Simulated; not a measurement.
# Structural relaxation of Ti2P3H7NO13 (P2_13) (104 atoms)

Aim: bring Ti2P3H7NO13 (P2_13) (104 atoms) to a nearby minimum of the energy and see what moves.

Calculated with an electronic-structure code; Kohn-Sham DFT, revPBE+D4, PAW (set soft_2), plane waves.

## 1. Starting point

The cell holds 104 atoms: 8 Ti, 28 H, 12 P, 4 N and 52 O. Its edges and angles: a = 9.938 Å, b = 9.938 Å, c = 9.938 Å, α = 90.0°, β = 90.0°, γ = 90.0°. It derives from Ti2P3H7NO13 (P2_13), repeated 1×1×1. Ti2P3H7NO13, space group P2_13, structure from the Crystallography Open Database, 1 x 1 x 1 conventional cells; positions as listed.

What the set-up can't give: The main run has no spin polarisation, so moments on Ti can't form in it, and no Hubbard term.

## 2. Single point at the start

The forces at the start show how far the geometry lies from a minimum of this functional.

input.yaml reads:

```yaml
crystal:
  lattice:
    - [9.9384, 0.0, 0.0]
    - [0.0, 9.9384, 0.0]
    - [0.0, 0.0, 9.9384]
  atoms:
    - { symbol: Ti, position: [0.0849, 0.0849, 0.0849] }
    - { symbol: Ti, position: [0.4151, 0.9151, 0.5849] }
    - { symbol: Ti, position: [0.9151, 0.5849, 0.4151] }
    - { symbol: Ti, position: [0.5849, 0.4151, 0.9151] }
    - { symbol: Ti, position: [0.35671, 0.35671, 0.35671] }
    - { symbol: Ti, position: [0.14329, 0.64329, 0.85671] }
    - { symbol: Ti, position: [0.64329, 0.85671, 0.14329] }
    - { symbol: Ti, position: [0.85671, 0.14329, 0.64329] }
    - { symbol: H, position: [0.962, 0.427, 0.152] }
    - { symbol: H, position: [0.538, 0.573, 0.652] }
    - { symbol: H, position: [0.038, 0.927, 0.348] }
    - { symbol: H, position: [0.462, 0.073, 0.848] }
    - { symbol: H, position: [0.152, 0.962, 0.427] }
    - { symbol: H, position: [0.652, 0.538, 0.573] }
    - { symbol: H, position: [0.348, 0.038, 0.927] }
    - { symbol: H, position: [0.848, 0.462, 0.073] }
    - { symbol: H, position: [0.427, 0.152, 0.962] }
    - { symbol: H, position: [0.573, 0.652, 0.538] }
    - { symbol: H, position: [0.927, 0.348, 0.038] }
    - { symbol: H, position: [0.073, 0.848, 0.462] }
    - { symbol: H, position: [0.976, 0.476, 0.024] }
    - { symbol: H, position: [0.524, 0.524, 0.524] }
    - { symbol: H, position: [0.024, 0.976, 0.476] }
    - { symbol: H, position: [0.476, 0.024, 0.976] }
    - { symbol: H, position: [0.219, 0.234, 0.645] }
    - { symbol: H, position: [0.281, 0.766, 0.145] }
    - { symbol: H, position: [0.781, 0.734, 0.855] }
    - { symbol: H, position: [0.719, 0.266, 0.355] }
    - { symbol: H, position: [0.645, 0.219, 0.234] }
    - { symbol: H, position: [0.145, 0.281, 0.766] }
    - { symbol: H, position: [0.855, 0.781, 0.734] }
    - { symbol: H, position: [0.355, 0.719, 0.266] }
    - { symbol: H, position: [0.234, 0.645, 0.219] }
    - { symbol: H, position: [0.766, 0.145, 0.281] }
    - { symbol: H, position: [0.734, 0.855, 0.781] }
    - { symbol: H, position: [0.266, 0.355, 0.719] }
    - { symbol: P, position: [0.04433, 0.2661, 0.37696] }
    - { symbol: P, position: [0.45567, 0.7339, 0.87696] }
    - { symbol: P, position: [0.95567, 0.7661, 0.12304] }
    - { symbol: P, position: [0.54433, 0.2339, 0.62304] }
    - { symbol: P, position: [0.37696, 0.04433, 0.2661] }
    - { symbol: P, position: [0.87696, 0.45567, 0.7339] }
    - { symbol: P, position: [0.12304, 0.95567, 0.7661] }
    - { symbol: P, position: [0.62304, 0.54433, 0.2339] }
    - { symbol: P, position: [0.2661, 0.37696, 0.04433] }
    - { symbol: P, position: [0.7339, 0.87696, 0.45567] }
    - { symbol: P, position: [0.7661, 0.12304, 0.95567] }
    - { symbol: P, position: [0.2339, 0.62304, 0.54433] }
    - { symbol: "N", position: [0.9267, 0.4267, 0.0733] }
    - { symbol: "N", position: [0.5733, 0.5733, 0.5733] }
    - { symbol: "N", position: [0.0733, 0.9267, 0.4267] }
    - { symbol: "N", position: [0.4267, 0.0733, 0.9267] }
    - { symbol: O, position: [0.0192, 0.1803, 0.2525] }
    - { symbol: O, position: [0.4808, 0.8197, 0.7525] }
    - { symbol: O, position: [0.9808, 0.6803, 0.2475] }
    - { symbol: O, position: [0.5192, 0.3197, 0.7475] }
    - { symbol: O, position: [0.2525, 0.0192, 0.1803] }
    - { symbol: O, position: [0.7525, 0.4808, 0.8197] }
    - { symbol: O, position: [0.2475, 0.9808, 0.6803] }
    - { symbol: O, position: [0.7475, 0.5192, 0.3197] }
    - { symbol: O, position: [0.1803, 0.2525, 0.0192] }
    - { symbol: O, position: [0.8197, 0.7525, 0.4808] }
    - { symbol: O, position: [0.6803, 0.2475, 0.9808] }
    - { symbol: O, position: [0.3197, 0.7475, 0.5192] }
    - { symbol: O, position: [0.1946, 0.262, 0.4174] }
    - { symbol: O, position: [0.3054, 0.738, 0.9174] }
    - { symbol: O, position: [0.8054, 0.762, 0.0826] }
    - { symbol: O, position: [0.6946, 0.238, 0.5826] }
    - { symbol: O, position: [0.4174, 0.1946, 0.262] }
    - { symbol: O, position: [0.9174, 0.3054, 0.738] }
    - { symbol: O, position: [0.0826, 0.8054, 0.762] }
    - { symbol: O, position: [0.5826, 0.6946, 0.238] }
    - { symbol: O, position: [0.262, 0.4174, 0.1946] }
    - { symbol: O, position: [0.738, 0.9174, 0.3054] }
    - { symbol: O, position: [0.762, 0.0826, 0.8054] }
    - { symbol: O, position: [0.238, 0.5826, 0.6946] }
    - { symbol: O, position: [0.9979, 0.4103, 0.352] }
    - { symbol: O, position: [0.5021, 0.5897, 0.852] }
    [... 20 atom lines left out ...]
    - { symbol: O, position: [0.7042, 0.006, 0.0365] }
    - { symbol: O, position: [0.2958, 0.506, 0.4635] }
    - { symbol: O, position: [0.2143, 0.2857, 0.7143] }
    - { symbol: O, position: [0.2857, 0.7143, 0.2143] }
    - { symbol: O, position: [0.7857, 0.7857, 0.7857] }
    - { symbol: O, position: [0.7143, 0.2143, 0.2857] }
kpoints:
  mp_grid: { grid: [2, 2, 2] }
hamiltonian:
  xc: revpbe
  dispersion: d4
scf:
  occupations: { method: fermi_dirac, width: 0.05 }
output:
  forces: true
```

Command:

```console
$ dft run input.yaml --threads 4 --pin off --max-ram 8192MiB --backend cpu --events-out ev --progress --plain --runs-dir out
```

Numbers of over 12 decimals in the logs are rounded to 6 here.

Log:

```text
Engine: dft, aarch64-unknown-linux-gnu
Pseudopotentials: kind: paw
Pseudopotential: Ti, paw, valence charge 12, recommended cutoff 420 eV (normal), Ti.paw
Pseudopotential: H, paw, valence charge 1, recommended cutoff 420 eV (normal), H.paw
Pseudopotential: P, paw, valence charge 5, recommended cutoff 420 eV (normal), P.paw
Pseudopotential: N, paw, valence charge 5, recommended cutoff 420 eV (normal), N.paw
Pseudopotential: O, paw, valence charge 6, recommended cutoff 420 eV (normal), O.paw
[... 5 lines on functional and potentials left out ...]
Crystal: 104 atoms, lattice volume = 981.634 Å³
Basis set: ecut = 420 eV, 19213 PW (Γ), exchange–correlation on 144×144×144 points (8 copies of the dense FFT grid, shifted against one another)
Bands: 362, of which v1, the nominal top of the filled ones, is band 258 counted from 1 (257 counted from 0)
Symmetry: 12 space group operations
Space group: P213 (ITA 198), of the structure as read, at distance tolerance 9.9e-5 Å
k-points: 4 of 8
[... 15 lines on functional and potentials left out ...]
Initial density: superposition of atomic densities (neutral atoms: chi_scale 0, normalization atom), corrected by the library's trained network
Initial wavefunctions: pseudopotential atomic-orbital guess
Functional: x = revpbe(κ = 1.245, μ = 0.219515), c = pbe(β = 0.066725)
SCF iter   1: F=—  HF=-60746.304579 eV  |F-HF|=—  |Δ(HF+E_count)|=         —  Δρ=2.32e-2  dr2=9.92e0  ethr=1.77e-3  ⟨swp⟩=6.2  Hψ=6742  notcnv=0  defer=232
preconditioner: auto → LDOS  [insulator: Δε(μ)=2.765 eV  Ē_g=15.529 eV  σ=0.050 eV  W_gap=0.55  n_scr=250 (ndim 8)  ℏωp=25.2 eV  f_vac=0.082  D(μ)=57.91/eV (n_scr^D=586)  ε∞_Penn≈3.6  β→1.0]
SCF iter   2: F=—  HF=-60745.610917 eV  |F-HF|=—  |Δ(HF+E_count)|=   6.94e-1  Δρ=1.94e-2  dr2=6.03e0  ethr=1.77e-3  ⟨swp⟩=2.0  Hψ=2466  notcnv=0  defer=296
SCF iter   3: F=—  HF=-60745.464752 eV  |F-HF|=—  |Δ(HF+E_count)|=   1.46e-1  Δρ=1.60e-2  dr2=3.68e0  ethr=1.17e-3  ⟨swp⟩=2.5  Hψ=2180  notcnv=0  defer=108
automatic band count: iteration 3 solves 315 bands in place of 362: the levels show a gap, and the empty bands left out lie too high to hold charge; the band table lists the bands solved (type scf.n_extra_bands for more)
SCF iter   4: F=—  HF=-60745.095404 eV  |F-HF|=—  |Δ(HF+E_count)|=   3.69e-1  Δρ=6.48e-3  dr2=8.24e-1  ethr=7.13e-4  ⟨swp⟩=3.0  Hψ=2476  notcnv=0  defer=90
automatic band count: iteration 4 solves 308 bands in place of 315: the levels show a gap, and the empty bands left out lie too high to hold charge; the band table lists the bands solved (type scf.n_extra_bands for more)
SCF iter   5: F=—  HF=-60745.058570 eV  |F-HF|=—  |Δ(HF+E_count)|=   3.68e-2  Δρ=2.93e-3  dr2=1.39e-1  ethr=1.60e-4  ⟨swp⟩=4.8  Hψ=2774  notcnv=0  defer=295
automatic band count: iteration 5 solves 362 bands in place of 308: the levels no longer show a gap clear of their residuals, so the SCF keeps every band
SCF iter   6: F=—  HF=-60745.050612 eV  |F-HF|=—  |Δ(HF+E_count)|=   7.96e-3  Δρ=2.65e-3  dr2=1.12e-1  ethr=2.69e-5  ⟨swp⟩=2.0  Hψ=2666  notcnv=0  defer=306
SCF iter   7: F=—  HF=-60745.039741 eV  |F-HF|=—  |Δ(HF+E_count)|=   1.09e-2  Δρ=1.80e-3  dr2=7.13e-2  ethr=2.17e-5  ⟨swp⟩=2.0  Hψ=1907  notcnv=0  defer=306
SCF iter   8: F=—  HF=-60745.038004 eV  |F-HF|=—  |Δ(HF+E_count)|=   1.74e-3  Δρ=3.51e-4  dr2=1.08e-3  ethr=1.38e-5  ⟨swp⟩=1.2  Hψ=1143  notcnv=0  defer=306
SCF iter   9: F=—  HF=-60745.037969 eV  |F-HF|=—  |Δ(HF+E_count)|=   3.49e-5  Δρ=8.33e-5  dr2=3.74e-5  ethr=2.08e-7  ⟨swp⟩=2.5  Hψ=2154  notcnv=0  defer=306
SCF iter  10: F=—  HF=-60745.038771 eV  |F-HF|=—  |Δ(HF+E_count)|=   8.03e-4  Δρ=3.69e-5  dr2=2.07e-5  ethr=7.25e-9  ⟨swp⟩=2.5  Hψ=2416  notcnv=0  defer=306
SCF iter  11: F=—  HF=-60745.038776 eV  |F-HF|=—  |Δ(HF+E_count)|=   4.64e-6  Δρ=1.46e-5  dr2=3.56e-6  ethr=4.01e-9  ⟨swp⟩=2.0  Hψ=1256  notcnv=0  defer=306
SCF iter  12: F=—  HF=-60745.038777 eV  |F-HF|=—  |Δ(HF+E_count)|=   9.12e-7  Δρ=3.78e-6  dr2=2.00e-7  ethr=6.91e-10  ⟨swp⟩=2.0  Hψ=1764  notcnv=0  defer=306
SCF iter  13: F=-60745.038777 eV  HF=-60745.038777 eV  |F-HF|=9.53e-9  |Δ(HF+E_count)|=   7.11e-8  Δρ=9.86e-7  dr2=4.88e-9  ethr=1.94e-11  ⟨swp⟩=4.0  Hψ=3928  notcnv=0
SCF 1 converged in 13 iterations: F = -60745.038777 eV  dr2 = 4.88e-9
  greatest PAW one-centre occupation: 0.999 electrons in one spin orbital (limit 2), on the Ti atom at site 4 (counted from 0), in its partial waves of l = 0
SCF converged after 13 iterations
Free energy (F): -60745.038777 eV
Harris-Foulkes:  -60745.038777 eV  (|F-HF|=9.53e-9)
Internal energy: -60744.583665 eV  (E = F + TS)
E sigma→0 (E₀):  -60744.811221 eV
Entropy (-TS):   -0.455112 eV (-4.376 meV/atom)
Fermi energy:    7.900180 eV
--- Per-component energies (eV) ---
  E_band       = -3652.920593
  E_kinetic    = 13417.400235
  E_local      = -36365.017082  (includes V_loc(G=0)·N_el)
  E_nonlocal   = 3133.742981
  E_hartree    = 13450.564150
  E_xc         = -5925.608084
  E_vxc        = -7314.873122  (∫ρ·V_xc dr)
  E_paw        = -24106.615764  (= ΣΔE_a)
  E_vpaw       = -3425.392778  (= ΣTr[D̂ρ^β])
  E_aug_tail   = 0.085575  (compensation charges beyond the density's cutoff)
  E_ewald      = -24317.981127
  E_disp       = -29.710992  (pairwise vdW)
  E_core_change = -1.443558  (= ΣΔE_core)
  E_smearing   = -0.455112  (= −TS)
  E_closure    = 0.000000  (closes the sum)
  Σ components = -60745.038777   (vs F -60745.038777, Δ=0.00e0)
--- Forces (eV/Å), atoms counted from 1 ---
  atom   1  Ti    -0.14133744    -0.14133744    -0.14133744
  atom   2  Ti     0.14133744     0.14133744    -0.14133744
  atom   3  Ti     0.14133744    -0.14133744     0.14133744
  atom   4  Ti    -0.14133744     0.14133744     0.14133744
  atom   5  Ti    -0.15194725    -0.15194725    -0.15194725
  atom   6  Ti     0.15194725     0.15194725    -0.15194725
  atom   7  Ti     0.15194725    -0.15194725     0.15194725
  atom   8  Ti    -0.15194725     0.15194725     0.15194725
  atom   9  H      4.22066189    -0.28390328    10.48574907
  atom  10  H     -4.22066189     0.28390328    10.48574907
  atom  11  H     -4.22066189    -0.28390328   -10.48574907
  atom  12  H      4.22066189     0.28390328   -10.48574907
  atom  13  H     10.48574907     4.22066189    -0.28390328
  atom  14  H     10.48574907    -4.22066189     0.28390328
[...]
atom 103  O     -1.35212361    -1.35212361    -1.35212361
  atom 104  O      1.35212361     1.35212361    -1.35212361
  max |Σ_I F_I| component: 3.33e-15 eV/Å
```

Elapsed: 40 s, on 4 threads of Arm Neoverse V2, shared host; peak memory 6.1 GiB; 2.6 min of CPU time.

The run gave:

```yaml
free_energy: -60745.0388 eV
free_energy_per_atom: -584.0869 eV/atom
scf_cycles: 13
r_m_s_force_component: 3.107 eV/Å
longest_force: 12.34 eV/Å
fermi_energy: 7.9 eV
```

The r.m.s. force component of 3.1 eV/Å sets the starting point.

Neighbours are counted within 1.21 Å (O-H), 1.93 Å (O-P), 2.64 Å (O-Ti), 1.27 Å (H-N).

Length of the force by element and coordination:

| element | coordination | atoms | mean length of the force (eV/Å) | spread | least | most |
| --- | --- | --- | --- | --- | --- | --- |
| H | all | 28 | 10.1 | 1.72 | 8.15 | 12.3 |
| N | all | 4 | 1.03 | 0 | 1.03 | 1.03 |
| O | all | 52 | 0.927 | 0.511 | 0.421 | 2.34 |
| O | 2 | 48 | 0.809 | 0.320 | 0.421 | 1.20 |
| O | 3 | 4 | 2.34 | 0 | 2.34 | 2.34 |
| P | all | 12 | 0.918 | 0 | 0.918 | 0.918 |
| Ti | all | 8 | 0.254 | 0.0092 | 0.245 | 0.263 |

## 3. Relaxation

With the cell held, the atoms are moved downhill towards a nearby minimum.

input.yaml, as its differences from that of step 2:

```diff
@@ -16 +16,4 @@
   forces: true
+relax:
+  f_tol: 0.05
+  max_steps: 76
```

Log:

```text
[...]
Crystal: 104 atoms, lattice volume = 981.634 Å³
Basis set: ecut = 420 eV, 19213 PW (Γ), exchange–correlation on 144×144×144 points (8 copies of the dense FFT grid, shifted against one another)
Bands: 362, of which v1, the nominal top of the filled ones, is band 258 counted from 1 (257 counted from 0)
Symmetry: 12 space group operations
[...]
k-points: 4 of 8
[...]
SCF iter   1: F=—  HF=-60746.304579 eV  |F-HF|=—  |Δ(HF+E_count)|=         —  Δρ=2.32e-2  dr2=9.92e0  ethr=1.77e-3  ⟨swp⟩=6.2  Hψ=6742  notcnv=0  defer=232
[...]
SCF iter  10: F=-60745.038748 eV  HF=-60745.038771 eV  |F-HF|=2.36e-5  |Δ(HF+E_count)|=   1.09e-5  Δρ=4.27e-5  dr2=3.24e-5  ethr=1.21e-8  ⟨swp⟩=3.0  Hψ=4578  notcnv=0
SCF 1 converged in 10 iterations: F = -60745.038748 eV  dr2 = 3.24e-5
[...]
relax step   1: F+E_penalty+E_count = -60745.03874776 eV  Δ(F+E_penalty+E_count) = +0.000e0 eV  max|allowed force component| = 1.049e1 eV/Å  Δτ_max = 0.0000 Å  (10 SCF iters, dr2 threshold 6.25e-5 eV, accepted)
[...]
relax step   2: F+E_penalty+E_count = -60763.79679997 eV  Δ(F+E_penalty+E_count) = -1.876e1 eV  max|allowed force component| = 2.070e0 eV/Å  Δτ_max = 0.1946 Å  (8 SCF iters, dr2 threshold 1.00e-4 eV, accepted)
[...]
relax step   3: F+E_penalty+E_count = -60766.26514269 eV  Δ(F+E_penalty+E_count) = -2.468e0 eV  max|allowed force component| = 4.169e-1 eV/Å  Δτ_max = 0.1948 Å  (7 SCF iters, dr2 threshold 1.00e-4 eV, accepted)
relax step   4: F+E_penalty+E_count = -60767.32500058 eV  Δ(F+E_penalty+E_count) = -1.060e0 eV  max|allowed force component| = 4.201e-1 eV/Å  Δτ_max = 0.1989 Å  (8 SCF iters, dr2 threshold 1.09e-5 eV, accepted)
relax step   5: F+E_penalty+E_count = -60767.92697610 eV  Δ(F+E_penalty+E_count) = -6.020e-1 eV  max|allowed force component| = 1.949e-1 eV/Å  Δτ_max = 0.1950 Å  (8 SCF iters, dr2 threshold 1.10e-5 eV, accepted)
relax step   6: F+E_penalty+E_count = -60767.93146311 eV  Δ(F+E_penalty+E_count) = -4.487e-3 eV  max|allowed force component| = 1.937e-1 eV/Å  Δτ_max = 0.0935 Å  (8 SCF iters, dr2 threshold 8.17e-6 eV, accepted)
relax step   7: F+E_penalty+E_count = -60768.02042556 eV  Δ(F+E_penalty+E_count) = -8.896e-2 eV  max|allowed force component| = 2.370e-1 eV/Å  Δτ_max = 0.1267 Å  (8 SCF iters, dr2 threshold 8.07e-6 eV, accepted)
relax step   8: F+E_penalty+E_count = -60768.03359403 eV  Δ(F+E_penalty+E_count) = -1.317e-2 eV  max|allowed force component| = 3.627e-1 eV/Å  Δτ_max = 0.0457 Å  (6 SCF iters, dr2 threshold 5.55e-5 eV, accepted)
relax step   9: F+E_penalty+E_count = -60768.06192323 eV  Δ(F+E_penalty+E_count) = -2.833e-2 eV  max|allowed force component| = 5.468e-2 eV/Å  Δτ_max = 0.0122 Å  (6 SCF iters, dr2 threshold 1.00e-4 eV, accepted)
relax step  10: F+E_penalty+E_count = -60768.06192718 eV  Δ(F+E_penalty+E_count) = -3.952e-6 eV  max|allowed force component| = 5.475e-2 eV/Å  Δτ_max = 0.0000 Å  (4 SCF iters, accepted)
[...]
relax step  11: F+E_penalty+E_count = -60768.06382999 eV  Δ(F+E_penalty+E_count) = -1.903e-3 eV  max|allowed force component| = 3.103e-2 eV/Å  Δτ_max = 0.0136 Å  (10 SCF iters, accepted)
SCF converged after 10 iterations
Free energy (F): -60768.063830 eV
[...]
Internal energy: -60767.624258 eV  (E = F + TS)
E sigma→0 (E₀):  -60767.844044 eV
Entropy (-TS):   -0.439572 eV (-4.227 meV/atom)
Fermi energy:    7.570932 eV
[...]
--- Forces (eV/Å), atoms counted from 1 ---
  atom   1  Ti    -0.00704585    -0.00704585    -0.00704585
  atom   2  Ti     0.00704585     0.00704585    -0.00704585
  atom   3  Ti     0.00704585    -0.00704585     0.00704585
  atom   4  Ti    -0.00704585     0.00704585     0.00704585
  atom   5  Ti    -0.01227976    -0.01227976    -0.01227976
  atom   6  Ti     0.01227976     0.01227976    -0.01227976
  atom   7  Ti     0.01227976    -0.01227976     0.01227976
  atom   8  Ti    -0.01227976     0.01227976     0.01227976
  atom   9  H      0.00164740    -0.00390213    -0.00176473
  atom  10  H     -0.00164740     0.00390213    -0.00176473
  atom  11  H     -0.00164740    -0.00390213     0.00176473
  atom  12  H      0.00164740     0.00390213     0.00176473
  atom  13  H     -0.00176473     0.00164740    -0.00390213
  atom  14  H     -0.00176473    -0.00164740     0.00390213
[...]
atom 103  O     -0.01460638    -0.01460638    -0.01460638
  atom 104  O      0.01460638     0.01460638    -0.01460638
  max |Σ_I F_I| component: 3.47e-18 eV/Å
--- Relaxed structure (11 steps of the walk, 11 accepted, 0 SCFs on fresh bases) ---
  F+E_penalty+E_count = -60768.06382999 eV   max|allowed force component| = 3.103e-2 eV/Å
  atoms:
    - { symbol: Ti, position: [0.086945, 0.086945, 0.086945] }
    - { symbol: Ti, position: [0.413055, 0.913055, 0.586945] }
    - { symbol: Ti, position: [0.913055, 0.586945, 0.413055] }
    - { symbol: Ti, position: [0.586945, 0.413055, 0.913055] }
[...]
- { symbol: O, position: [0.684473, 0.184473, 0.315527] }
```

Elapsed: 5.2 min, on 4 threads; peak memory 6.2 GiB; 20 min of CPU time.

The steps of the relaxation:

| step | energy less that of the first step (eV) | largest force component (eV/Å) |
| --- | --- | --- |
| 1 | 0.0000 | 10.4860 |
| 2 | -18.7581 | 2.0700 |
| 3 | -21.2264 | 0.4169 |
| 4 | -22.2863 | 0.4201 |
| 5 | -22.8882 | 0.1949 |
| 6 | -22.8927 | 0.1937 |
| 7 | -22.9817 | 0.2370 |
| 8 | -22.9948 | 0.3627 |
| 9 | -23.0232 | 0.0547 |
| 10 | -23.0232 | 0.0547 |
| 11 | -23.0251 | 0.0310 |

Forces are held to the 12 operations that the run works with; a distortion that breaks them can't arise in this run.

The atoms that moved most (Å):

| atom | dx | dy | dz | length |
| --- | --- | --- | --- | --- |
| H28 | -0.278 | -0.533 | 0.593 | 0.844 |
| H27 | 0.278 | 0.533 | 0.593 | 0.844 |
| H31 | 0.593 | 0.278 | 0.533 | 0.844 |
| H32 | 0.593 | -0.278 | -0.533 | 0.844 |
| H35 | 0.533 | 0.593 | 0.278 | 0.844 |
| H36 | -0.533 | 0.593 | -0.278 | 0.844 |
| H29 | -0.593 | -0.278 | 0.533 | 0.844 |
| H25 | -0.278 | 0.533 | -0.593 | 0.844 |

The relaxation changed the energy by -221 meV/atom, and atoms moved by 0.33 Å r.m.s., 0.84 Å at most.

## 4. Structure statistics after relaxation

Density 2.83 g/cm³, 9.439 Å³ an atom.

Pair distribution functions g(r), in bins of 0.2 Å:

| r (Å) | total | O-O | O-H | O-P | O-Ti | O-N | H-H |
| --- | --- | --- | --- | --- | --- | --- | --- |
| 1.00 | 1.93 | 0.00 | 3.06 | 0.00 | 0.00 | 0.00 | 0.00 |
| 1.20 | 0.00 | 0.00 | 0.00 | 0.00 | 0.00 | 0.00 | 0.00 |
| 1.40 | 0.00 | 0.00 | 0.00 | 0.00 | 0.00 | 0.00 | 0.00 |
| 1.60 | 2.72 | 0.00 | 1.22 | 12.70 | 0.00 | 0.00 | 12.80 |
| 1.80 | 0.26 | 0.00 | 0.96 | 0.00 | 0.00 | 0.00 | 0.00 |
| 2.00 | 0.89 | 0.00 | 0.00 | 0.00 | 11.55 | 0.00 | 0.00 |
| 2.20 | 0.17 | 0.00 | 0.62 | 0.00 | 0.00 | 0.00 | 0.00 |
| 2.40 | 0.14 | 0.56 | 0.00 | 0.00 | 0.00 | 0.00 | 0.00 |
| 2.60 | 1.55 | 3.71 | 1.40 | 0.00 | 0.00 | 0.00 | 0.00 |
| 2.80 | 1.25 | 2.64 | 1.27 | 0.00 | 0.00 | 2.73 | 0.00 |
| 3.00 | 0.86 | 0.77 | 1.05 | 0.00 | 0.00 | 4.76 | 0.00 |
| 3.20 | 1.08 | 1.01 | 2.15 | 0.70 | 0.00 | 2.17 | 0.00 |
| 3.40 | 1.05 | 0.59 | 1.15 | 0.64 | 0.00 | 0.00 | 0.00 |
| 3.60 | 0.87 | 0.00 | 0.24 | 2.27 | 0.88 | 1.81 | 1.82 |
| 3.80 | 1.17 | 0.23 | 1.81 | 1.55 | 2.31 | 0.00 | 0.00 |
| 4.00 | 1.25 | 1.96 | 1.23 | 2.32 | 0.73 | 0.00 | 0.76 |
| 4.20 | 1.10 | 0.40 | 1.29 | 1.31 | 2.54 | 0.43 | 0.67 |
| 4.40 | 1.21 | 1.26 | 0.83 | 0.80 | 2.92 | 0.00 | 0.61 |
| 4.60 | 0.80 | 0.81 | 0.76 | 0.36 | 0.17 | 2.08 | 1.72 |
| 4.80 | 0.68 | 1.19 | 0.56 | 0.66 | 0.51 | 0.99 | 0.51 |
| 5.00 | 0.97 | 1.23 | 1.16 | 0.59 | 0.00 | 1.80 | 1.44 |
| 5.20 | 1.19 | 1.93 | 0.87 | 1.10 | 0.43 | 2.52 | 1.32 |
| 5.40 | 0.78 | 0.48 | 1.00 | 1.05 | 0.00 | 0.80 | 1.66 |
| 5.60 | 1.13 | 0.99 | 1.12 | 1.44 | 1.08 | 0.00 | 1.50 |
| 5.80 | 1.08 | 0.82 | 1.35 | 0.45 | 1.35 | 1.33 | 1.41 |
| 6.00 | 0.72 | 0.68 | 0.80 | 0.84 | 1.56 | 0.00 | 0.33 |
| 6.20 | 1.02 | 0.99 | 0.76 | 1.17 | 1.46 | 1.15 | 0.92 |
| 6.40 | 1.08 | 1.11 | 0.94 | 1.66 | 1.10 | 0.00 | 1.17 |

(Continued in part 2 of 2.)

[Logs are printed without paths, hosts, clocks, repeated set-up lines and the standing remarks that a program may print on its own settings, such as how far it seeks lower states.]

[Hosts, paths, dates, database ids (printed as entryN), source tags and the programs' standing remarks are cut or masked in the printed files.]
